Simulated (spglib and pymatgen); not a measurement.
# Cs$_{2}$AgF$_{6}$ structure problem

This cell was written in a non-standard basis with a shifted origin.

```
CELL_PARAMETERS angstrom
      4.49194     0.00000     4.49194
      0.00000     8.98387     0.00000
     -4.49194    -4.49194     0.00000
ATOMIC_POSITIONS crystal
  Ag 0.90318 0.90446 0.78936
  Cs 0.40318 0.65446 0.78936
  Cs 0.40318 0.15446 0.78936
  F  0.90318 0.68357 0.78936
  F  0.90318 0.12535 0.23114
  F  0.90318 0.68357 0.34758
  F  0.90318 0.12535 0.78936
  F  0.34496 0.12535 0.23114
  F  0.46140 0.68357 0.34758
```

Question: Reduce this cell to its standard setting and name the space group.

Answer: Cubic, point group m-3m, Pearson symbol cF36; the primitive cell holds 9 atoms. Sites, in one of the equivalent choices of origin:

Space group Fm-3m (No. 225); a = b = c = 8.984 Å, α = β = γ = 90.00°

| atom | site | symmetry | x | y | z |
|---|---|---|---|---|---|
| Cs | 8c | -43m | 0.2500 | 0.2500 | 0.2500 |
| Ag | 4a | m-3m | 0.0000 | 0.0000 | 0.0000 |
| F | 24e | 4m.m | 0.0000 | 0.0000 | 0.2209 |

Coordinates from mp-1206546 of the Materials Project (computed, not measured). Worked out with spglib and pymatgen to 0.01 Å.
